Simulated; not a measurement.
Output of an unnamed-code run (abridged):

```
WARN output.stress: scf.convergence.dr2_threshold = 1e-7 eV (the SCF's general default) is looser than the 5e-10 eV advised for a printed stress (1e-10 eV for …
WARN output.stress: scf.exx.energy_threshold = 1e-6 eV is looser than the 5e-8 eV advised for a stress under a hybrid functional (1e-8 eV for each atom of the …
WARN dft: RAYON_NUM_THREADS=1 ignored (pool sized by the plan → 1); use --threads N
Pseudopotentials: kind: paw
Pseudopotential: Cs, paw, valence charge 9
Pseudopotential: Si, paw, valence charge 4
Pseudopotential: I, paw, valence charge 17
davidson cushion auto → on  (no smearing: the cushion is to keep the highest requested band from converging to the state above it …
Crystal: 5 atoms, lattice volume = 227.509 Å³
Basis set: ecut = 420.4159175005146 eV, 4453 PW (Γ), exchange–correlation on 90×90×90 points (8 copies of the dense FFT grid, shifted against one another)
Bands: 39, of which v1, the nominal top of the filled ones, is band 32 counted from 1 (31 counted from 0)
Symmetry: 6 space group operations
Space group: R3m (ITA 160), of the structure as read, at distance tolerance 6.1e-5 Å
k-points: 6 of 27 (time reversal used)
PAW frozen core: Cs, regenerated for the run's functional, and the local potential with it
PAW frozen core: Si, regenerated for the run's functional, and the local potential with it
PAW frozen core: I, regenerated for the run's functional, and the local potential with it
Initial density: superposition of atomic densities (neutral atoms: chi_scale 0, normalization atom), corrected by the library's trained network
Initial wavefunctions: pseudopotential atomic-orbital guess
Eigensolver: davidson
Functional: x = pbe(κ = 0.804, μ = 0.2195149727645171), c = pbe(β = 0.06672455060314922), warm-up for x = 0.75 pbe(κ = 0.804, μ = 0.2195149727645171) + 0.25 exact, c = pbe(β = 0.06672455060314922)
   [... inner SCF lines left out ...]
SCF 1 stopped early in 3 iterations: F = -28848.976907 eV  dr2 = 7.92e-5
Functional: x = 0.75 pbe(κ = 0.804, μ = 0.2195149727645171) + 0.25 exact, c = pbe(β = 0.06672455060314922)
Exchange kernel: α = 0.2500, full range, Wigner–Seitz truncation, v(0) = 11498.5112 eV·Å³, q-mesh 3×3×3, nearest image of the exchange supercell L = 18.33 Å, …
SCF 2 stopped early in 6 iterations: F = -28865.006664 eV  dr2 = 5.91e-6
hybrid outer 1: dexx = +1.620e-2 eV, tail = 5.03e-5 eV
Exchange kernel: α = 0.2500, full range, Wigner–Seitz truncation, v(0) = 11498.5112 eV·Å³, q-mesh 3×3×3, nearest image of the exchange supercell L = 18.33 Å, …
SCF 3 converged in 6 iterations: F = -28865.006669 eV  dr2 = 5.55e-10
hybrid outer 2: dexx = +2.521e-6 eV, tail = 3.78e-8 eV, Δε = 2.85e-3 eV (about 1.15e-4 eV left of the loop's levels), ΔF = 8.91e-3 eV/Å (tail 1.51e-3)
Exchange kernel: α = 0.2500, full range, Wigner–Seitz truncation, v(0) = 11498.5112 eV·Å³, q-mesh 3×3×3, nearest image of the exchange supercell L = 18.33 Å, …
SCF 4 converged in 2 iterations: F = -28865.006669 eV  dr2 = 1.78e-10
hybrid outer 3: dexx = +5.361e-10 eV, tail = 3.87e-10 eV, Δε = 2.35e-5 eV (about 5.29e-6 eV left of the loop's levels), ΔF = 1.60e-4 eV/Å (tail 1.54e-4)
the search or the solves at the SCF's close seem to have found levels that the self-consistency loop had missed (the run counts 1) …
hybrid SCF converged: 3 outer / 14 inner (+3 warm-up), last move |dexx| = 5.36e-10 eV, tail = 3.87e-10 eV
Stability not checked (fock_operator)
Free energy (F): -28865.006669 eV
Frozen-core exchange: fock
Harris-Foulkes:  -28865.006669 eV  (|F-HF|=1.82e-11)
Internal energy: -28865.006669 eV  (E = F + TS)
E sigma→0 (E₀):  -28865.006669 eV
Fermi energy:    3.126176 eV
--- Per-component energies (eV) ---
  E_band       = -1440.250129
  E_kinetic    = 743.010377
  E_local      = -7252.621911  (includes V_loc(G=0)·N_el)
  E_nonlocal   = -217.367171
  E_hartree    = 3633.113256
  E_xc         = -472.204645
  E_vxc        = -430.463178  (∫ρ·V_xc dr)
  E_exx        = -198.072568  (= α·E_x^exact, valence–valence)
  E_paw        = -19984.037573  (= ΣΔE_a)
  E_vpaw       = -1152.889260  (= ΣTr[D̂ρ^β])
  E_aug_tail   = -0.000042  (compensation charges beyond the density's cutoff)
  E_ewald      = -5115.562334
  E_core_change = -1.264060  (= ΣΔE_core)
  E_smearing   = -0.000000  (= −TS)
  E_closure    = 0.000000  (closes the sum)
  Σ components = -28865.006669   (vs F -28865.006669, Δ=-3.64e-12)
--- Forces (eV/Å), atoms counted from 1 ---
  atom   1  Cs     0.00000000    -0.00000000    -0.00478479
  atom   2  Si    -0.00000000     0.00000000     0.08933716
  atom   3  I     -0.00000000     0.03521855    -0.02818121
  atom   4  I     -0.03050016    -0.01760928    -0.02818121
  atom   5  I      0.03050016    -0.01760928    -0.02818121
  max |Σ_I F_I| component: 8.74e-6 eV/Å
--- Stress (GPa, compression-positive) ---
       -0.416225       0.000000       0.000000
        0.000000      -0.416225      -0.000000
        0.000000      -0.000000      -0.444949
  P = ⅓ Tr σ = -0.4258 GPa (-4.258 kbar)
  The stress holds the Pulay correction. Without it, at fixed plane waves, as pw.x and ABINIT print it: P = -0.4397 GPa
--- Band table (eV; the first three rows and the last of 6) ---
  k-point 0: bands = ["-43.8954", "-43.8949", "-43.8949", "-43.8457", "-43.8457", "-43.8449", "-43.8438", "-43.8431", "-43.8431", "-43.7128", "-43.7127", "-43.7127", "-43.7120", "-43.7120", "-43.7119", "-19.8604", "-10.7816", "-9.8092", "-9.8092", [...]
  k-point 1: bands = ["-43.8954", "-43.8949", "-43.8949", "-43.8457", "-43.8456", "-43.8450", "-43.8438", "-43.8432", "-43.8431", "-43.7128", "-43.7128", "-43.7127", "-43.7120", "-43.7120", "-43.7119", "-19.8599", "-10.6705", "-9.9473", "-9.8061", [...]
  k-point 2: bands = ["-43.8954", "-43.8949", "-43.8949", "-43.8457", "-43.8456", "-43.8450", "-43.8437", "-43.8433", "-43.8432", "-43.7128", "-43.7128", "-43.7127", "-43.7120", "-43.7120", "-43.7119", "-19.8595", "-10.5700", "-9.9495", "-9.9017", [...]
  k-point 5: bands = ["-43.8954", "-43.8949", "-43.8949", "-43.8456", "-43.8456", "-43.8451", "-43.8437", "-43.8433", "-43.8433", "-43.7128", "-43.7128", "-43.7127", "-43.7120", "-43.7120", "-43.7119", "-19.8590", "-10.4684", "-9.9872", "-9.9425", [...]
```

The structure:

```
CELL_PARAMETERS angstrom
      4.22618     2.43999     3.67714
     -4.22618     2.43999     3.67714
      0.00000    -4.87998     3.67714
ATOMIC_POSITIONS crystal
  Cs 0.00101 0.00101 0.00101
  Si 0.46266 0.46266 0.46266
  I  0.50187 0.50187 0.02939
  I  0.02939 0.50187 0.50187
  I  0.50187 0.02939 0.50187
```

**Question.** Reconstruct the input of this run.

**Answer.** Other spellings and defaults could give the same log, and not every line can be read from it. The input that was run (DFT, PBE0, plane waves, default PAW files made with PBE):

Input for the unnamed code:
```yaml
# CsSiI3
crystal:
  lattice:
    - [4.22618400, 2.43998900, 3.67714400]
    - [-4.22618400, 2.43998900, 3.67714400]
    - [0.00000000, -4.87997700, 3.67714400]
  atoms:
    - { symbol: Cs, position: [0.00101000, 0.00101000, 0.00101000] }
    - { symbol: Si, position: [0.46266000, 0.46266000, 0.46266000] }
    - { symbol: I, position: [0.50187500, 0.50187500, 0.02939000] }
    - { symbol: I, position: [0.02939000, 0.50187500, 0.50187500] }
    - { symbol: I, position: [0.50187500, 0.02939000, 0.50187500] }
basis:
  ecutwfc: 30.9 Ry
kpoints:
  mp_grid:
    grid: [3, 3, 3]
hamiltonian:
  xc: pbe0
  pseudopotentials:
    kind: paw
scf:
  occupations:
    method: fixed
output:
  forces: true
  eigenvalues: true
  stress: true
```

The starting cell comes from a database of computed structures (which also holds hypothetical and non-ambient phases and stackings), without a prior relaxation at this level. Its lattice was rescaled by a random factor within 2.5 % of one. Spin-orbit coupling is off. The unnamed code's pressure includes its estimate of the finite-basis (Pulay) stress. Another mesh or the band path of this cell gives a smaller gap, so this value is not converged in the mesh.

The unnamed code is an electronic-structure program.
